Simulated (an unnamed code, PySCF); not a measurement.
C2H5BFNO, SMILES B1(N)OC[C@@H]1F.

Coordinates come from a B3LYP-D3(BJ)/def2-SVP optimisation. The structure was generated by enumeration; whether it is a known compound was not checked. The values are those of a single conformer.

Vertical ionisation energy (IE) and electron affinity (EA) in eV. Rows of orbital energies are one-electron estimates. Where ΔSCF, EOM or ADC give a negative EA the extra electron is unbound and the value depends on the basis.

| level | IE | EA |
|---|---|---|
| −ε(HOMO), −ε(LUMO), M06-2X/def2-TZVP (PySCF) | 9.35 | -1.34 |
| −ε(HOMO), −ε(LUMO), PBE/def2-TZVP (PySCF) | 6.38 | 0.36 |
| ΔSCF, CAM-B3LYP/def2-TZVPD (unnamed code), final states of multiplicity 2 and 2 | 10.29 | -0.84 |
| ΔSCF, PBE/def2-TZVPD (unnamed code), final states of multiplicity 2 and 2 | ? | ? |

Fill in the missing entries. (The exact figures need the calculation; the answer reports its results.)


- ΔSCF, PBE/def2-TZVPD (unnamed code), final states of multiplicity 2 and 2, IE: 9.55
- ΔSCF, PBE/def2-TZVPD (unnamed code), final states of multiplicity 2 and 2, EA: -0.64

What vertical singlet–triplet gap does ΔSCF give with CAM-B3LYP/def2-TZVPD (unnamed code) and with PBE/def2-TZVPD (unnamed code)? (The exact figures need the calculation; the answer reports its results.)

6.49 and 5.56 eV (triplet above singlet where positive).
